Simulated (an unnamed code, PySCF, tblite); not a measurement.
Breaking a bond: C₂, singlet. Each curve is given relative to its own lowest point near equilibrium.

```
R / Å      A      B      C      D
-----  -----  -----  -----  -----
0.92   143.5  214.9  200.8  207.2
1.00    52.7  102.8   95.6   97.7
1.08    10.7   39.9   37.0   37.0
1.12     2.1   21.5   19.9   19.4
1.18     0.0    5.5    5.2    4.6
1.21     2.6    1.7    1.6    1.2
1.25     9.0    0.0    0.0    0.0
1.26    11.0    0.1    0.1    0.2
1.33    28.7    5.1    4.5    5.8
1.35    34.5    7.6    6.8    8.5
1.44    63.6   23.2   20.7   24.6
1.54    97.5   44.6   39.7   46.6
1.70   136.3   80.3   62.5   83.3
1.88   163.9  118.0   83.4  121.1
2.04   187.2  147.0   96.6  150.2
2.21   209.4  171.5  113.5  176.7
2.49   238.9  200.7  127.8  212.3
2.73   257.1  219.1  133.6  236.2
3.08   273.6  239.1  136.8  262.7
3.32   279.5  249.1      —  276.3
3.71   283.7  260.3      —  292.7
4.38   285.1  271.2      —  310.3
4.94   285.2  276.6      —  319.6
```

Energies in kcal/mol.

### Question
Match the curves with the methods GFN2-xTB, 300 K electronic temperature in tblite; FIC NEVPT4(SD) on CASSCF(8,8)/cc-pVTZ, frozen core (unnamed code); restricted Hartree-Fock/6-31G*, spherical d run with PySCF; restricted M06-2X/6-31G*, spherical d (PySCF 2.14.0).

### Answer
A is GFN2-xTB; B is RKS-M06-2X/6-31G*; C is NEVPT4(SD); D is RHF/6-31G*.

Dashes: no converged value, or the column stops at the first point that the program doubted or that broke a chosen test of continuity, which isn't proof of a fault.

The restricted form behind RKS-M06-2X/6-31G*, RHF/6-31G* keeps the bonding electrons paired and can't separate into open-shell fragments.
